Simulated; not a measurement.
Dissociation curve of AsH, triplet.

Levels: UHF/cc-pVDZ; UMP2 = MP2 on UHF/cc-pVDZ, cores with 3d frozen; UCCSD = unnamed code with CCSD on UHF/cc-pVDZ, cores with 3d frozen; UCCSD(T) = CCSD(T) on UHF/cc-pVDZ, cores with 3d frozen; CASSCF(6,5)/cc-pVDZ; MRCISD+Q = unnamed code with FIC MRCISD+Q on CASSCF(6,5)/cc-pVDZ, cores with 3d frozen; NEVPT2 = SC NEVPT2 on CASSCF(6,5)/cc-pVDZ, cores with 3d frozen; NEVPT4(SD) = unnamed code with FIC NEVPT4(SD) on CASSCF(6,5)/cc-pVDZ, cores with 3d frozen; UCCSDT = CCSDT on UHF/cc-pVDZ, cores with 3d frozen; UCCSDT(Q) = unnamed code with CCSDT(Q) on UHF/cc-pVDZ, cores with 3d frozen; UKS-PBE0 = unnamed code with unrestricted PBE0/cc-pVDZ; UKS-B3LYP = unnamed code with unrestricted B3LYP/cc-pVDZ; UKS-PBE = unnamed code with unrestricted PBE/cc-pVDZ; FCI = unnamed code with full CI/cc-pVDZ, cores with 3d frozen.

All curves are set to zero at 1.53 Å and compared with full CI in the same basis at 1.53, 1.60, 1.62, 1.69, 1.76, 1.91, 2.08, 2.29, 2.54, 2.73, 3.05, 3.37, 3.79, 4.16, 4.57, 5.34, 6.12 Å.

**Question.** Which method stays most parallel to full CI over these points, and which least?

**Answer.** UCCSDT(Q) has the smallest spread and UHF the largest. In order (eV): UCCSDT(Q) 0.0111, UCCSDT 0.0131, MRCISD+Q 0.0248, NEVPT4(SD) 0.0424, UCCSD(T) 0.0763, NEVPT2 0.1102, UCCSD 0.1221, UKS-PBE0 0.2840, CASSCF(6,5) 0.2891, UKS-PBE 0.3815, UKS-B3LYP 0.4297, UMP2 0.4769, UHF 0.8887.

Errors against full CI at some of the points (eV):

```
method       1.91 Å  2.29 Å  3.05 Å  3.79 Å  6.12 Å
-----------  ------  ------  ------  ------  ------
UCCSDT(Q)     0.000   0.001  -0.004  -0.006  -0.011
UCCSDT        0.001   0.002  -0.001  -0.006  -0.011
MRCISD+Q     -0.004  -0.010  -0.022  -0.024  -0.025
NEVPT4(SD)   -0.011  -0.023  -0.039  -0.042  -0.042
UCCSD(T)      0.008   0.041   0.031  -0.009  -0.017
NEVPT2       -0.040  -0.072  -0.104  -0.108  -0.110
UCCSD         0.025   0.074   0.014  -0.034  -0.042
UKS-PBE0      0.065   0.227   0.277   0.280   0.284
CASSCF(6,5)  -0.081  -0.166  -0.265  -0.285  -0.289
UKS-PBE      -0.044   0.049   0.287   0.327   0.338
UKS-B3LYP     0.013   0.146   0.340   0.405   0.427
UMP2          0.141   0.274  -0.111  -0.181  -0.190
UHF           0.172  -0.048  -0.615  -0.704  -0.717
```

The unrestricted determinant behind UHF, UMP2, UCCSD, UCCSD(T), UCCSDT, UCCSDT(Q) is spin-contaminated at 2.08 to 6.12 Å (<S²> up to 3.0, against 2.00 for a pure triplet). The unrestricted determinant behind UKS-PBE0, UKS-B3LYP is spin-contaminated at 2.29 to 6.12 Å (<S²> up to 3.0, against 2.00 for a pure triplet). The unrestricted determinant behind UKS-PBE is spin-contaminated at 2.54 to 6.12 Å (<S²> up to 3.0, against 2.00 for a pure triplet).
